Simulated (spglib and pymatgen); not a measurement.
Space group Pnma (No. 62); a = 6.8297 Å, b = 4.4021 Å, c = 7.6897 Å, α = β = γ = 90.00°

```
atom  site  symmetry       x       y       z
----  ----  --------  ------  ------  ------
Er      4c       .m.  0.0318  0.2500  0.3200
Al      4c       .m.  0.1434  0.2500  0.9383
Pd      4c       .m.  0.2292  0.7500  0.1191
```

All Pd atoms are moved by 0.15 Å along [001], the rest is kept.

Problem. What space group results, and how do the sites split?

Solution. Orthorhombic, point group mm2 (order 4, from 8), Pearson symbol oP12. (No energy is implied.) Sites in one of the equivalent settings:

Space group Pmn2₁ (No. 31); a = 4.4021 Å, b = 6.8297 Å, c = 7.6897 Å, α = β = γ = 90.00°

```csv
atom,site,symmetry,x,y,z
Er,2a,m..,0.0000,0.2818,0.1800
Er,2a,m..,0.0000,0.7818,0.3200
Al,2a,m..,0.0000,0.3934,0.5617
Al,2a,m..,0.5000,0.1066,0.4383
Pd,2a,m..,0.5000,0.4792,0.3613
Pd,2a,m..,0.0000,0.0208,0.5996
```

Coordinates from mp-1102820 of the Materials Project (computed, not measured). Analysis: spglib and pymatgen, 0.01 Å.
